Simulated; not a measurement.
# KSrCeNbO6 (F-43m): the dielectric response by several routes

Wanted: ε∞ of KSrCeNbO6 (F-43m) from perturbation theory, a sum over states and the RPA step of G0W0, with cost.

Main program and level: unnamed code; linear response on PBE, plane waves, PAW.

Report form: the programs' logs are mostly left out.

In doubt: one-shot GW on d or f shells is unsure (step 4), so the values of those runs are not to be relied on.

## Step 1: The structure

The structure is cubic, space group F-43m (No. 216). The conventional cell has a = 8.506 Å, b = 8.506 Å, c = 8.506 Å, α = 90.00°, β = 90.00°, γ = 90.00°. K has 12 O at 3.01 Å nearest. Nearest to Sr lie 12 O at 3.01 Å. Nearest to Ce lie 6 O at 2.24 Å. Nearest to Nb lie 6 O at 2.02 Å. Nearest to O lie 1 Nb at 2.02 Å and 1 Ce at 2.24 Å and 2 K at 3.01 Å and 2 Sr at 3.01 Å. Farther neighbours and most contacts between anions are not listed.

Coordinates:

```cif
data_structure
_symmetry_space_group_name_H-M 'P 1'
_symmetry_Int_Tables_number 1
_cell_length_a 6.0148
_cell_length_b 6.0148
_cell_length_c 6.0148
_cell_angle_alpha 60.000
_cell_angle_beta 60.000
_cell_angle_gamma 60.000
_cell_volume 153.87
loop_
_atom_site_label
_atom_site_type_symbol
_atom_site_fract_x
_atom_site_fract_y
_atom_site_fract_z
_atom_site_occupancy
K1 K 0.75000 0.75000 0.75000 1
Sr2 Sr 0.25000 0.25000 0.25000 1
Ce3 Ce 0.00000 0.00000 0.00000 1
Nb4 Nb 0.50000 0.50000 0.50000 1
O5 O 0.73719 0.26281 0.26281 1
O6 O 0.26281 0.73719 0.73719 1
O7 O 0.73719 0.73719 0.26281 1
O8 O 0.26281 0.26281 0.73719 1
O9 O 0.26281 0.73719 0.26281 1
O10 O 0.73719 0.26281 0.73719 1
```

The cell and positions are those that the Materials Project relaxed with its own functionals (PBE, PBE+U or r2SCAN), kept fixed. Spin-orbit coupling is left out unless a step names it.

## Step 2: Response to a homogeneous field

The response to a uniform field gives ε∞, a yardstick for the screening that GW builds on its mesh.

This step: dielectric response by perturbation theory, PBE, plane waves, PAW; PAW set soft_1.

Contents of input.yaml:

```yaml
crystal:
  lattice:
    - [0.0, 4.25313035, 4.25313035]
    - [4.25313035, 0.0, 4.25313035]
    - [4.25313035, 4.25313035, 0.0]
  atoms:
    - { symbol: K, position: [0.75, 0.75, 0.75] }
    - { symbol: Sr, position: [0.25, 0.25, 0.25] }
    - { symbol: Ce, position: [0.0, 0.0, 0.0] }
    - { symbol: Nb, position: [0.5, 0.5, 0.5] }
    - { symbol: O, position: [0.73719106, 0.26280894, 0.26280894] }
    - { symbol: O, position: [0.26280894, 0.73719106, 0.73719106] }
    - { symbol: O, position: [0.73719106, 0.73719106, 0.26280894] }
    - { symbol: O, position: [0.26280894, 0.26280894, 0.73719106] }
    - { symbol: O, position: [0.26280894, 0.73719106, 0.26280894] }
    - { symbol: O, position: [0.73719106, 0.26280894, 0.73719106] }
kpoints:
  mp_grid: { grid: [4, 4, 4] }
hamiltonian:
  xc: pbe
  pseudopotentials: { kind: paw, paw: { folder: soft_1 } }
scf:
  occupations: { method: fixed }
dielectric: {}
```

Launch:

```bash
$ dft run input.yaml --threads 2 --pin off --max-ram 92160MiB --backend cuda --events-out ev --progress --plain --runs-dir out --devices 1 --max-vram 13GiB
```

Wall time 44 s (1 × NVIDIA H100 80GB HBM3 (shared by 6 runs) with 2 threads of AMD EPYC 7R13 (Zen 3), shared host); peak memory 1.6 GiB; 48 s of CPU time.

This step gave:

```yaml
stated_error_of_eps_infinity: 0.028
```

One over ε∞ averages 0.18, somewhat under the quarter of exact exchange in PBE0.

High-frequency dielectric tensor:

```
5.53 0.00 0.00
0.00 5.53 0.00
0.00 0.00 5.53
```

Born effective charge (e), principal values of the symmetric part by kind of site:

```
atom  atoms with these values    low  middle   high   mean
  K1                        1   1.16    1.16   1.16   1.16
 Sr2                        1   2.59    2.59   2.59   2.59
 Ce3                        1   6.40    6.40   6.40   6.40
 Nb4                        1   8.37    8.37   8.37   8.37
  O5                        6  -6.11   -1.71  -1.44  -3.09
```

In full for Sr2:

```
2.59 0.00 0.00
0.00 2.59 0.00
0.00 0.00 2.59
```

## Step 3: Independent-particle spectrum

The independent-particle spectrum shows where the oscillator strength lies, before excitons and local fields.

This step: independent-particle optics on PBE, plane waves, PAW; PAW set soft_1.

Changes to input.yaml since step 2:

```diff
@@ -17,3 +17,3 @@
 kpoints:
-  mp_grid: { grid: [4, 4, 4] }
+  mp_grid: { grid: [6, 6, 6] }
 hamiltonian:
@@ -23,2 +23,4 @@
   occupations: { method: fixed }
-dielectric: {}
+  n_extra_bands: 105
+output:
+  optics: { e_range: [0, 25], de: 0.1, sigma: 0.2 }
```

The job ended after 26 s (1 × NVIDIA H100 80GB HBM3 (shared by 6 runs) with 2 threads; peak memory 2 GiB; 28 s of CPU time).

This step gave:

```
ε∞ without local fields (xx, yy, zz)                                   : 5.690, 5.690, 5.690
electrons in the f-sum (xx, yy, zz)                                    : 59.68, 59.68, 59.68
bands in the explicit sum (the static value is completed to all bands) : 145
```

The sum gives ε∞ = 5.69 without local fields.

The ε₂, xx=yy=zz has structure finer than the step of the table below, so its rows give means over 1 eV, whole bins alone (the curve runs from 0 to 25 eV). Peaks (eV: height): 4.8: 7.58, 8.1: 5.69, 22.0: 4.14.

Independent particles, no local fields, Gaussian width 0.2 eV. ε₂, xx=yy=zz against photon energy; means over each step:

```
photon energy (eV)  ε₂, xx=yy=zz
                 1             0
                 2         0.554
                 3          3.31
                 4          5.42
                 5          5.03
                 6          1.82
                 7          3.62
                 8          5.01
                 9          3.77
                10          2.47
                11          1.59
                12          1.09
                13          1.16
                14          1.12
                15          1.32
                16          1.10
                17         0.903
                18          1.08
                19          1.25
                20          2.03
                21          1.93
                22          3.58
                23          1.62
                24          1.36
```

The loss function, xx=yy=zz has structure finer than the step of the table below, so its rows give means over 1 eV, whole bins alone (the curve runs from 0 to 25 eV). Peaks (eV: height): 5.4: 0.454, 11.7: 0.819, 12.8: 0.611, 15.9: 0.515, 20.6: 0.386, 23.3: 0.752.

Independent particles, no local fields, Gaussian width 0.2 eV. Loss function, xx=yy=zz against photon energy; means over each step:

```
photon energy (eV)  loss function, xx=yy=zz
                 1                        0
                 2                  0.00822
                 3                   0.0510
                 4                   0.0878
                 5                    0.231
                 6                    0.169
                 7                    0.144
                 8                    0.161
                 9                    0.266
                10                    0.414
                11                    0.634
                12                    0.660
                13                    0.535
                14                    0.436
                15                    0.444
                16                    0.500
                17                    0.365
                18                    0.312
                19                    0.258
                20                    0.289
                21                    0.311
                22                    0.248
                23                    0.562
                24                    0.693
```

## Step 4: RPA screening from the G0W0 run

G0W0 replaces the xc potential by the self-energy, built once from these orbitals. Only a window of levels is corrected, while the sums run over the empty bands that the input names. This step takes PAW set soft_1 files.

This step: G0W0 on PBE, plane waves, PAW; PAW set soft_1.

Changes to input.yaml since step 3:

```diff
@@ -17,3 +17,3 @@
 kpoints:
-  mp_grid: { grid: [6, 6, 6] }
+  mp_grid: { grid: [4, 4, 4] }
 hamiltonian:
@@ -23,4 +23,7 @@
   occupations: { method: fixed }
-  n_extra_bands: 105
-output:
-  optics: { e_range: [0, 25], de: 0.1, sigma: 0.2 }
+gw:
+  n_empty_bands: 843
+  ecut_chi: 180.0
+  qp_bands: [v3, c3]
+  qp_kpoints: band_edges
+  screening: { model: contour_deformation }
```

It took 61 s on 1 × NVIDIA H100 80GB HBM3 (shared by 6 runs) with 2 threads; peak memory 2.6 GiB; 90 s of CPU time.

This step gave:

- bands summed: 883
- RPA ε∞ on this mesh (eigenvalues): 5.324, 5.324, 5.324
- plane waves in the screening matrix: 869
- G0W0 gap on the mesh: 4.401 eV
- k of the valence top: 0, 0, 0
- k of the conduction bottom: 0, 0, 0
- starting gap on the mesh: 2.060 eV
- least direct G0W0 gap on the computed points: 4.401 eV

The gap on the mesh goes from 2.06 eV to 4.40 eV, a correction of +2.34 eV. The program marks an edge row as in doubt. Between the two edge states, bare exchange in place of the xc potential would open the gap by 19.86 eV, and correlation takes back 17.52 eV.

Mean over the mesh in bins of 0.25 1/Å. Table of static inverse dielectric function, diagonal by length of q+G:

```
length of q+G (Å⁻¹)  static inverse dielectric function, diagonal
               0.34                                         0.222
               0.58                                         0.273
               0.79                                         0.325
               1.03                                         0.393
               1.26                                         0.457
               1.50                                         0.519
               1.75                                         0.580
               2.01                                         0.635
               2.26                                         0.685
               2.50                                         0.726
               2.73                                         0.762
               2.99                                         0.795
               3.25                                         0.823
               3.49                                         0.845
               3.75                                         0.865
               4.00                                         0.881
               4.24                                         0.895
               4.50                                         0.908
               4.76                                         0.920
               5.00                                         0.930
               5.25                                         0.939
               5.50                                         0.948
               5.76                                         0.955
               6.01                                         0.962
               6.26                                         0.968
               6.50                                         0.973
               6.75                                         0.978
```

## Step 5: The values together

Times are wall times on 1 × NVIDIA H100 80GB HBM3 (shared by 6 runs) with 2 threads of AMD EPYC 7R13 (Zen 3), shared host, good to a factor of about two.

```
                                          method                           mesh  ε∞, low  middle  high  mean  time
perturbation theory (local fields and xc kernel)  4×4×4 (response on 64 points)     5.53    5.53  5.53  5.53  44 s
               sum over states (no local fields)                          6×6×6     5.69    5.69  5.69  5.69  26 s
           RPA with local fields, on the GW mesh                          4×4×4     5.32    5.32  5.32  5.32  61 s
```

## Step 6: Outcome

* perturbation theory (local fields and xc kernel): 5.53, 5.53, 5.53
* sum over states (no local fields): 5.69, 5.69, 5.69
* RPA with local fields, on the GW mesh: 5.32, 5.32, 5.32

What this shows: Mean Born effective charge: K1 1.16, Sr2 2.59, Ce3 6.40, Nb4 8.37, O5 -3.09 e. Distinct peaks of the ε₂, xx=yy=zz stand at 4.8, 8.1 and 22.0 eV; the one at 4.8 eV is strongest. The most distinct maxima of the loss function, xx=yy=zz lie at 5.4, 11.7, 12.8, 15.9 and 23.3 eV, the highest at 11.7 eV. The sum without local fields gives 5.69 in the mean against 5.53 by perturbation theory; local fields lower ε∞ and the xc kernel gives part of it back, though the sum also carries the error of its own mesh. The RPA values on the 4×4×4 mesh average 0.96 times those of perturbation theory (means 5.32 and 5.53). Without the xc kernel RPA should lie a little lower, as the mean does. PBE usually puts the gap too low, which tends to raise ε∞. Ions are clamped, so the lattice part of the static constant is not in these numbers.

[Paths, hosts, dates, memory and timing lines, banners, echoed tables and standing remarks are left out of the program output.]

[Logs are printed without paths, hosts, clocks, repeated set-up lines and the standing remarks that a program may print on its own settings, such as how far it seeks lower states.]

[Runs of the session that timed out or met a known fault of the program may be left out.]

[Cells called generated may have been cut or substituted from an entry of the Crystallography Open Database or the Materials Project.]

[Hosts, paths, dates, database ids (printed as entryN), source tags and the programs' standing remarks are cut or masked in the printed files.]
